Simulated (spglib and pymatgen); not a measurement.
Space group Immm (No. 71); a = 4.567 Å, b = 5.978 Å, c = 9.162 Å, α = β = γ = 90.00°

```
atom  site  symmetry       x       y       z
----  ----  --------  ------  ------  ------
Sr      4j       mm2  0.0000  0.5000  0.2005
Cd      2a       mmm  0.0000  0.0000  0.0000
Pt      4h       m2m  0.0000  0.2261  0.5000
```

Task: List all atoms of the conventional cell.

Result: 10 atoms, in fractional coordinates:

```json
[
 {"atom": "Sr", "x": "0.0000", "y": "0.5000", "z": "0.2005"},
 {"atom": "Sr", "x": "0.0000", "y": "0.5000", "z": "0.7995"},
 {"atom": "Sr", "x": "0.5000", "y": "0.0000", "z": "0.2995"},
 {"atom": "Sr", "x": "0.5000", "y": "0.0000", "z": "0.7005"},
 {"atom": "Cd", "x": "0.0000", "y": "0.0000", "z": "0.0000"},
 {"atom": "Cd", "x": "0.5000", "y": "0.5000", "z": "0.5000"},
 {"atom": "Pt", "x": "0.0000", "y": "0.2261", "z": "0.5000"},
 {"atom": "Pt", "x": "0.0000", "y": "0.7739", "z": "0.5000"},
 {"atom": "Pt", "x": "0.5000", "y": "0.2739", "z": "0.0000"},
 {"atom": "Pt", "x": "0.5000", "y": "0.7261", "z": "0.0000"}
]
```

The structure is the DFT-relaxed one (GGA, GGA+U or r2SCAN) of Materials Project entry mp-1068157. Analysis: spglib and pymatgen, 0.01 Å.
